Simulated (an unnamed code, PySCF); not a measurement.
Br₃Si, SMILES Br[Si](Br)Br, multiplicity 2. Atoms are numbered in the order given.

```xyz
4

Br     2.1214     0.0792     0.0000
Si     0.0014    -0.6587     0.0000
Br    -1.0595     0.0765     1.8365
Br    -1.0595     0.0765    -1.8365
```
Charge 0, spin multiplicity 2.

Geometry optimised at B3LYP-D3(BJ)/def2-SVP. The isomer is the one that the SMILES or the coordinates give; other isomers of the formula were not compared.

Two levels are set side by side: PBE-D3(BJ)/def2-SVP (unnamed code) and B3LYP-D3(BJ)/def2-SVP (unnamed code). Each level has its own optimised geometry; the coordinates shown are those of the second. Frequencies come from the Hessian of PySCF at each geometry. Differences are taken from unrounded values.

```
quantity                            B3LYP-D3(BJ)  PBE-D3(BJ)  PBE-D3(BJ) minus B3LYP-D3(BJ)
----------------------------------  ------------  ----------  -----------------------------
mean bond length (Å)                       2.245       2.247                          0.003
bond Br1–Si2 (Å)                           2.245       2.247                          0.003
bond Si2–Br3 (Å)                           2.245       2.247                          0.003
bond Si2–Br4 (Å)                           2.245       2.247                          0.003
highest harmonic wavenumber (cm⁻¹)           455         452                             -3
mean harmonic wavenumber (cm⁻¹)              265         261                             -4
zero-point energy (kcal/mol)                2.27        2.24                          -0.03
```

Here PBE gives about what the other level gives.
